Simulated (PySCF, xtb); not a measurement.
NaH, SMILES [NaH].

Harmonic wavenumbers (cm⁻¹) from GFN2-xTB in xtb at its own minimum, in rising order: 1358.

What does PySCF with B3LYP-D3(BJ)/def2-TZVPD give at its own minimum? (An estimate is asked for; the answer gives what the named calculation found.)

1181. Paired by order, the mean absolute difference is 177 cm⁻¹ and the zero-point energies are 1.9 and 1.7 kcal/mol.
